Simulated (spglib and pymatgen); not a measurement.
Space group I4/mcm (No. 140); a = b = 7.6577 Å, c = 11.6229 Å, α = β = γ = 90.00°

```csv
atom,site,symmetry,x,y,z
K,8h,m.2m,0.1864,0.3136,0.0000
K,4a,422,0.0000,0.0000,0.2500
Mn,4b,-42m,0.0000,0.5000,0.2500
H,16l,..m,0.3725,0.1275,0.1578
H,4c,4/m..,0.0000,0.0000,0.0000
```

Problem. What layers does a cut along (001) meet, and what is the surface unit cell?

Solution. Surface mesh 7.658 Å × 7.658 Å, angle 90.0°, area 58.64 Å². The stacking repeats (up to a lateral shift) every 5.811 Å. Layers (atoms within 0.1 Å grouped), per mesh:

```json
[
 {"layer": "1", "height (Å)": "0.00", "atoms": "H4", "gap to next (Å)": "1.07"},
 {"layer": "2", "height (Å)": "1.07", "atoms": "K2 Mn2", "gap to next (Å)": "1.07"},
 {"layer": "3", "height (Å)": "2.14", "atoms": "H4", "gap to next (Å)": "1.83"},
 {"layer": "4", "height (Å)": "3.98", "atoms": "H2 K4", "gap to next (Å)": "1.83"}
]
```

Structure: Materials Project mp-643245, relaxed with DFT. By spglib and pymatgen, symprec 0.01 Å.
